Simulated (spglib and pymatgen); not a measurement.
Simulated powder pattern, Fe Kα, λ = 1.93735 Å (kinematic, ideal powder, no thermal factors, no anomalous dispersion; the 14 strongest lines at most, above 1 %, up to 2θ = 90°):

| 2θ (°) | I/Imax (%) |
|---|---|
| 31.73 | 21 |
| 36.75 | 26 |
| 40.66 | 45 |
| 41.64 | 50 |
| 41.85 | 47 |
| 42.49 | 24 |
| 42.92 | 52 |
| 45.90 | 75 |
| 48.80 | 100 |
| 49.80 | 40 |
| 52.60 | 25 |
| 59.78 | 22 |
| 70.04 | 24 |
| 72.87 | 24 |

Problem. Which structure gives this pattern?
(A) La2Si3Rh, P6₃/mmc (No. 194), a = b = 8.3369 Å, c = 8.6091 Å, α = β = 90.00°, γ = 120.00°
(B) La2(B2Rh3)3, P6/mmm (No. 191), a = b = 5.6573 Å, c = 8.5167 Å, α = β = 90.00°, γ = 120.00°
(C) La3(GaRh)2, Pbcm (No. 57), a = 5.7738 Å, b = 8.2568 Å, c = 13.8030 Å, α = β = γ = 90.00°
(D) La4MgRh, F-43m (No. 216), a = b = c = 14.3993 Å, α = β = γ = 90.00°

Solution. C, La3(GaRh)2, Pbcm (No. 57), a = 5.7738 Å, b = 8.2568 Å, c = 13.8030 Å, α = β = γ = 90.00°

Other candidates: La2Si3Rh, DFT-relaxed, Materials Project mp-1191810; La4MgRh, DFT-relaxed, Materials Project mp-1211476; La2(B2Rh3)3, DFT-relaxed, Materials Project mp-1223329.

Coordinates from mp-1211591 of the Materials Project (computed, not measured). Worked out with spglib and pymatgen to 0.01 Å.
